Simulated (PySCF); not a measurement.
SMILES FC(F)(Cl)Cl (CCl2F2), PBE0/def2-SVP optimised geometry.

```
5

F     -1.10     0.92     0.00
C     -0.66    -0.33     0.00
F     -1.10    -0.92    -1.10
Cl    -1.30    -1.17     1.41
Cl     1.10    -0.33     0.00
```

Density from PBE0/def2-TZVP (PySCF 2.14.0) at that geometry.

Minimum of the electron density along straight lines between bonded atoms, close to the bond critical point (lines longer than 1.1 times the sum of covalent radii, or with two minima, are not listed):

| bond | length / Å | ρ at the minimum / e bohr⁻³ | ∇²ρ there / e bohr⁻⁵ | position (fraction from the first atom) |
|---|---|---|---|---|
| F1–C2 | 1.322 | 0.299 | -0.44 | 0.66 |
| C2–F3 | 1.322 | 0.299 | -0.44 | 0.34 |
| C2–Cl4 | 1.764 | 0.206 | -0.31 | 0.44 |
| C2–Cl5 | 1.764 | 0.206 | -0.31 | 0.44 |
